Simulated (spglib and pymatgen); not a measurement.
Space group I4/mcm (No. 140); a = 6.222 Å, b = 6.222 Å, c = 5.749 Å, α = 90.00°, β = 90.00°, γ = 90.00°

```csv
atom,site,symmetry,x,y,z
Zr,8h,m.2m,0.3192,0.1808,0.0000
Fe,4a,422,0.0000,0.0000,0.2500
```

The cell is strained by +3 % along [010]; perpendicular directions and fractional coordinates are kept.

Task: Which space group has the crystal after this change?

Result: Orthorhombic, point group mmm (order 8, from 16), Pearson symbol oI12. Geometry alone; nothing is said of energy. Sites in one of the equivalent settings:

Space group Ibam (No. 72); a = 6.222 Å, b = 6.409 Å, c = 5.749 Å, α = 90.00°, β = 90.00°, γ = 90.00°

```tsv
atom	site	symmetry	x	y	z
Zr	8j	..m	0.3192	0.1808	0.0000
Fe	4a	222	0.0000	0.0000	0.2500
```

The structure is the DFT-relaxed one (GGA, GGA+U or r2SCAN) of Materials Project entry mp-1159. (spglib and pymatgen; tolerance 0.01 Å.)
